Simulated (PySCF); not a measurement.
Gas-phase reaction: WO2F2 + 2 F = WOF4 + O

Method: PySCF energies plus ideal-gas RRHO corrections (1 bar). † marks an energy on the PBE0/def2-TZVP geometry and frequencies. CCSD(T) freezes the core. Open shells (unrestricted): F (multiplicity 2, electronic degeneracy 6), O (multiplicity 3, electronic degeneracy 9); the rest are closed-shell singlets. Spin-orbit splitting is ignored; it lowers the true energy and changes the entropy of F, O. B3LYP is the form with VWN-RPA correlation. W: scalar-relativistic def2 core potential, no spin-orbit coupling. WO2F2: computed as isolated molecules; such fragments, hydroxides, amides, oligomers or adducts are transient or little studied in the gas. CCSD(T) isn't extrapolated to the basis-set limit; its ΔH°(298 K) is -314.5 kJ in def2-SVP and -318.8 kJ in def2-TZVPP. The harmonic model lacks anharmonicity and excited electronic states, which grow with temperature; levels with a mode under 35 cm⁻¹ are left out. Soft modes under 120 cm⁻¹ make the harmonic entropy rough for WOF4. Warning, large T1 diagnostic: WO2F2, WOF4 (CCSD(T)/def2-TZVPP†).

ΔH° and ΔS° at 298 K: B3LYP/def2-TZVP† -321 kJ, -139 J/K; BLYP/def2-TZVP† -321 kJ, -139 J/K; CCSD(T)/def2-TZVPP† -319 kJ, -139 J/K; HF/def2-TZVP† -295 kJ, -139 J/K.

Problem. With the heat capacities included, give log10 K (1 bar) at 600, 1200, 1400, 1600, 2500 K from B3LYP/def2-TZVP†, BLYP/def2-TZVP†, CCSD(T)/def2-TZVPP†, HF/def2-TZVP†.

Solution. 
```
T (K)  B3LYP/def2-TZVP†  BLYP/def2-TZVP†  CCSD(T)/def2-TZVPP†  HF/def2-TZVP†
-----  ----------------  ---------------  -------------------  -------------
600                20.7             20.7                 20.5           18.4
1200                6.8              6.8                  6.7            5.6
1400                4.8              4.8                  4.7            3.8
1600                3.3              3.3                  3.2            2.5
2500               -0.4             -0.4                 -0.4           -0.9
```
